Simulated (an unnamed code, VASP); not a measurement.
# CaZnNi (CaZnNi in the AlB2 type): VASP beside the unnamed code, part 2 of 2

One calculation is typed for both programs; each brings its own data sets. How far apart do they land? The cell is generated by rule, not measured, and may not be a known phase. The cell is taken from a series of runs on this material, whose earlier steps may have relaxed, scaled, displaced or heated it; both programs get it as it stands.

VASP 6.6.1 and the unnamed code.

So far: The starting structure; the unnamed code: relaxation of cell and atoms, PBE; VASP: relaxation of cell and atoms, PBE; Comparison.

The structure was built from a prototype and need not be the compound's stable phase.

### 5. The unnamed code: zone-centre phonons, PBE

Level of this step: the unnamed code beside VASP: Kohn-Sham DFT, plane waves, PBE (unnamed code).

Second derivatives magnify differences that forces hide, and they need a tight electronic threshold.

The cell is taken from a series of runs on this material, whose earlier steps may have relaxed, scaled, displaced or heated it; both programs get it as it stands.

The input, input.yaml:

```yaml
crystal:
  lattice:
    - [4.2052760946, 0.0, 0.0]
    - [-2.1026380473, 3.6418759279, 0.0]
    - [0.0, 0.0, 3.9082515567]
  atoms:
    - { symbol: Ca, position: [0.0, 0.0, 0.0] }
    - { symbol: Zn, position: [0.3333333333, 0.6666666667, 0.5] }
    - { symbol: Ni, position: [0.6666666667, 0.3333333333, 0.5] }
kpoints:
  mp_grid: { grid: [4, 4, 4] }
hamiltonian:
  xc: pbe
  pseudopotentials: { kind: paw, paw: { folder: soft_1 } }
scf:
  occupations: { method: methfessel_paxton, width: 0.2 }
output:
  eigenvalues: true
phonons:
  method: dfpt
  qmesh: [2, 2, 2]
  temperatures: { t_max: 1000, t_step: 50 }
  qpath:
    path:
      - [[0.0, 0.0, 0.0], [0.5, 0.0, 0.0], [0.33333333, 0.33333333, 0.0], [0.0, 0.0, 0.0], [0.0, 0.0, 0.5], [0.5, 0.0, 0.5], [0.33333333, 0.33333333, 0.5], [0.0, 0.0, 0.5]]
      - [[0.5, 0.0, 0.5], [0.5, 0.0, 0.0]]
      - [[0.33333333, 0.33333333, 0.5], [0.33333333, 0.33333333, 0.0]]
    npoints: 10
```

The run is started by

```bash
$ dft run input.yaml --threads 4 --pin off --max-ram 12288MiB --backend cpu --events-out ev --progress --plain --runs-dir out
```

Numbers of over 12 decimals in the logs are rounded to 6 here.

What it wrote:

```text
[...]
largest difference from the sums on the solved wave vectors: F 7.35e-2 eV, S 1.06e-4 and C_V 3.23e-5 eV/K
  zero-point energy: 0.075682 eV/cell   skipped modes (ω ≤ 0): 3   left out of the sums: 6.43e-5 of the cell's modes: C_V's classical limit lies that fraction below 3 k_B per atom; for a crystal, a wire or a layer, F and S can be off by more, and a phonons.interpolated_qmesh denser along its periods is the remedy for the sampling
[key lines of the parts left out:]
SCF converged after 15 iterations
Free energy (F): -10976.167236 eV
Fermi energy:    9.308323 eV
```

The job ended after 28 s (4 threads of Arm Neoverse V2, shared host; peak memory 0.55 GiB).

### 6. VASP: zone-centre phonons, PBE

The same cell, functional, mesh and smearing now go to VASP, with its own data sets.

The input, INCAR:

```
SYSTEM = CaZnNi
PREC = Accurate
ENCUT = 600
EDIFF = 1E-08
NELM = 120
ISMEAR = 1
SIGMA = 0.2
LREAL = .FALSE.
ALGO = Normal
GGA = PE
NBANDS = 22
LASPH = .TRUE.
LORBIT = 11
LWAVE = .FALSE.
LCHARG = .FALSE.
ISIF = 2
IBRION = 8
GGA_COMPAT = .FALSE.
KPAR = 2
```

The input, POSCAR:

```
CaZnNi
1.0
    4.2052760946      0.0000000000      0.0000000000
   -2.1026380473      3.6418759279      0.0000000000
    0.0000000000      0.0000000000      3.9082515567
Ca Zn Ni
1 1 1
Direct
    0.0000000000      0.0000000000      0.0000000000
    0.3333333333      0.6666666667      0.5000000000
    0.6666666667      0.3333333333      0.5000000000
```

The input, KPOINTS:

```
Automatic mesh
0
Gamma
4 4 4
0 0 0
```

The projector-augmented-wave data sets are Ca_sv, Zn and Ni (PBE family, release 64).

The run is started by

```bash
$ mpirun -np 2 vasp_std
```

What it wrote:

```text
[... set-up lines as in an earlier step ...]
 entering main loop
       N       E                     dE             d eps       ncg     rms          rms(c)
DAV:   1     0.239753554820E+03    0.23975E+03   -0.16571E+04   528   0.197E+03
DAV:   2     0.181106433293E+01   -0.23794E+03   -0.22881E+03   540   0.391E+02
DAV:   3    -0.969874778430E+01   -0.11510E+02   -0.11201E+02   636   0.103E+02
DAV:   4    -0.101776563453E+02   -0.47891E+00   -0.47750E+00   902   0.155E+01
[...]
DAV:  16    -0.906423376027E+01    0.96185E-07   -0.28712E-07   626   0.604E-03    0.615E-04
DAV:  17    -0.906423372506E+01    0.35211E-07   -0.46987E-08   724   0.267E-03    0.409E-04
DAV:  18    -0.906423371972E+01    0.53374E-08   -0.28233E-09   336   0.506E-04
   1 F= -.90642337E+01 E0= -.90598889E+01  d E =-.130346E-01
 Linear response reoptimize wavefunctions to high precision
DAV:   1    -0.906423371212E+01    0.75993E-08   -0.28900E-09   428   0.743E-04
DAV:   2    -0.906423371191E+01    0.21191E-09   -0.37906E-10   306   0.173E-04
[...]
RMM:  15    -0.188369834131E+00    0.15858E-07    0.10076E-07  3373   0.109E-04    0.150E-06
RMM:  16    -0.188369846250E+00   -0.12119E-07   -0.65530E-08  3164   0.777E-05    0.273E-06
RMM:  17    -0.188369839281E+00    0.69693E-08    0.14832E-08  3006   0.588E-05    0.105E-06
 first order change of Fermi-energy  -0.14030E-03
 force on displaced ion       3 direction 1 :  -5.041  -0.000   0.000
 Linear response progress:
  Degree of freedom:   6/  6
       N       E                     dE             d eps       ncg     rms          rms(c)
RMM:   1    -0.190092796326E+00   -0.19009E+00   -0.10608E-01  1085   0.186E+00
RMM:   2    -0.188764089305E+00    0.13287E-02   -0.11907E-02   887   0.581E-01    0.996E-02
RMM:   3    -0.188798422754E+00   -0.34333E-04   -0.11353E-03   985   0.205E-01    0.624E-02
RMM:   4    -0.189027101642E+00   -0.22868E-03   -0.23557E-04  1029   0.944E-02    0.139E-02
[...]
RMM:  13    -0.189106635203E+00   -0.19772E-06    0.29054E-08  1310   0.223E-04    0.995E-06
RMM:  14    -0.189106560589E+00    0.74614E-07    0.17053E-07  1302   0.147E-04    0.619E-06
RMM:  15    -0.189106552395E+00    0.81945E-08    0.42191E-08  1307   0.103E-04    0.178E-06
 first order change of Fermi-energy   0.10778E-02
 force on displaced ion       3 direction 3 :   0.000  -0.000  -2.264
 Linear response finished
```

From OUTCAR (step 6):

```text
  Total        0.2305661      0.2305661     -0.0925930      0.0000000     -0.0000000      0.0000000
  in kB        6.1716871      6.1716871     -2.4784872      0.0000000     -0.0000000      0.0000000
  external PRESSURE =       3.2882957 kB  Pullay stress =       0.0000000 kB

 POSITION                                       TOTAL-FORCE (eV/Angst)
 -----------------------------------------------------------------------------------
      0.00000      0.00000      0.00000        -0.000000      0.000000      0.000000
     -0.00000      2.42792      1.95413        -0.000000      0.000000      0.000000
      2.10264      1.21396      1.95413         0.000000     -0.000000      0.000000
 -----------------------------------------------------------------------------------
    total drift:                                0.000002     -0.000001     -0.000000

[... 2 further parts left out ...]
```

### 7. Comparison

What differs besides the data sets and the points named for the pairs above, as far as they apply: VASP's run holds the zone centre alone; the data sets hold 40 valence electrons in the unnamed code (on its PAW soft_1 files) and 32 in VASP. Total energies have different zeros and are not compared.

The two programs side by side:

```csv
quantity,unnamed code,VASP,difference
optical mode 1 (cm⁻¹),123.4,123.3,+0.04 %
optical mode 2 to 3 (cm⁻¹),156.2,157.7,-0.95 %
optical mode 4 (cm⁻¹),180.4,181.8,-0.79 %
optical mode 5 to 6 (cm⁻¹),210.6,211.9,-0.61 %
```

Modes are paired by rising frequency, not by their patterns, so a pair may set unlike modes beside each other; they are those without the splitting of longitudinal modes.

### 8. Results

| Item | Value |
| --- | --- |
| difference in volume (relaxation of cell and atoms, PBE) | -0.33 % |
| r.m.s. difference of the optical zone-centre modes, each program's sorted by frequency (zone-centre phonons, PBE) | 1.3 cm⁻¹ |
| difference in optical mode 2 to 3 (zone-centre phonons, PBE) | -1.0 % |

In words: The difference in volume is -0.33 % (relaxation of cell and atoms, PBE), within the 1.2 % picked in this series as the mark of a large difference, as far as the stopping tolerances let one tell. The data sets hold unlike numbers of valence electrons (40 in the unnamed code and 32 in VASP), so part of the differences may come from the potentials. Among the rows given in per cent, the largest difference of the zone-centre phonons, PBE pair is in optical mode 2 to 3, -1.0 %. 1 further pair of this series is not shown here. Such differences can come from data sets, numerical settings and the points named under the comparisons, not from the functional's error against experiment.

[Lines on the potential files, build, host, timing and source positions are cut from VASP's logs without a mark.]

[Logs are printed without paths, hosts, clocks, repeated set-up lines and the standing remarks that a program may print on its own settings, such as how far it seeks lower states.]

[Hosts, paths, dates, database ids (printed as entryN), source tags and the programs' standing remarks are cut or masked in the printed files.]

[VASP runs that did not converge can be left out without a line of their own.]
